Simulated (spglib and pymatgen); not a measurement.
A powder of Ba2CaOsO6 is cubic.

Simulated powder pattern, Cu Kα, λ = 1.54184 Å (kinematic, ideal powder, no thermal factors, no anomalous dispersion; the 18 strongest lines at most, above 1 %, up to 2θ = 90°):

| 2θ (°) | I/Imax (%) |
|---|---|
| 18.18 | 25 |
| 29.90 | 100 |
| 35.22 | 12 |
| 36.84 | 2.9 |
| 42.80 | 30 |
| 46.86 | 4.7 |
| 53.09 | 40 |
| 56.59 | 5.6 |
| 62.13 | 19 |
| 65.32 | 5.4 |
| 70.47 | 18 |
| 73.48 | 1.7 |
| 78.40 | 6.2 |
| 81.30 | 3.1 |
| 86.10 | 22 |
| 88.97 | 3.2 |

Problem. What lattice and cell parameters give these lines?

Solution. With 1/d² = (h² + k² + l²)/a², the values of sin²θ stand in the ratios 3 : 8 : 11 : 12 : 16 : 19 : 24 : 27 : 32 : 35 : 40 : 43 : 48 : 51 : 56 : 59. Centring F, a = b = c = 8.451 Å, α = β = γ = 90.00°. Lines: 18.18° (111), 29.90° (220), 35.22° (311), 36.84° (222), 42.80° (400), 46.86° (331), 53.09° (422), 56.59° (511)+(333), 62.13° (440), 65.32° (531), 70.47° (620), 73.48° (533), 78.40° (444), 81.30° (551)+(711), 86.10° (642), 88.97° (731)+(553). The structure behind the pattern has space group Fm-3m (No. 225); the lines alone need not fix it.

Coordinates from mp-6739 of the Materials Project (computed, not measured). (spglib and pymatgen; tolerance 0.01 Å.)
